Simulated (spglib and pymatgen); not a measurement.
```cif
data_Ir4Si4Y2
_chemical_formula_sum 'Y2 Si4 Ir4'
_space_group_name_H-M_alt 'I4/mmm'
_space_group_IT_number 139
_space_group_name_Hall '-I 4 2'
_cell_length_a 4.06813
_cell_length_b 4.06813
_cell_length_c 9.92573
_cell_angle_alpha 90.000
_cell_angle_beta 90.000
_cell_angle_gamma 90.000
loop_
_atom_site_label
_atom_site_type_symbol
_atom_site_symmetry_multiplicity
_atom_site_Wyckoff_symbol
_atom_site_fract_x
_atom_site_fract_y
_atom_site_fract_z
_atom_site_occupancy
Y1 Y 2 a 0.00000 0.00000 0.00000 1
Si1 Si 4 e 0.00000 0.00000 0.37801 1
Ir1 Ir 4 d 0.00000 0.50000 0.25000 1
```

Which lines does a powder of this crystal give with Cu Kα radiation (λ = 1.54184 Å)?

Simulated powder pattern, Cu Kα, λ = 1.54184 Å (kinematic, ideal powder, no thermal factors, no anomalous dispersion; the 30 strongest lines at most, above 1 %, up to 2θ = 90°):

| 2θ (°) | d (Å) | I/Imax (%) | hkl |
|---|---|---|---|
| 17.87 | 4.963 | 51 | (002) |
| 23.64 | 3.764 | 2.9 | (101) |
| 31.09 | 2.877 | 18 | (110) |
| 34.96 | 2.567 | 7.9 | (103) |
| 36.09 | 2.489 | 100 | (112) |
| 36.20 | 2.481 | 19 | (004) |
| 44.54 | 2.034 | 35 | (200) |
| 48.36 | 1.882 | 17 | (202) |
| 48.45 | 1.879 | 24 | (114) |
| 51.20 | 1.784 | 2.8 | (105) |
| 55.55 | 1.654 | 3.0 | (006) |
| 57.84 | 1.594 | 3.6 | (213) |
| 58.69 | 1.573 | 19 | (204) |
| 64.82 | 1.438 | 11 | (220) |
| 65.04 | 1.434 | 18 | (116) |
| 67.84 | 1.381 | 6.4 | (222) |
| 70.17 | 1.341 | 2.2 | (215) |
| 73.63 | 1.286 | 3.5 | (310) |
| 73.84 | 1.283 | 5.3 | (206) |
| 76.50 | 1.245 | 24 | (312) |
| 76.56 | 1.244 | 9.1 | (224) |
| 76.83 | 1.241 | 3.6 | (008) |
| 84.91 | 1.142 | 10 | (314) |
| 85.17 | 1.139 | 2.5 | (118) |

Coordinates from mp-4653 of the Materials Project (computed, not measured). Worked out with spglib and pymatgen to 0.01 Å.
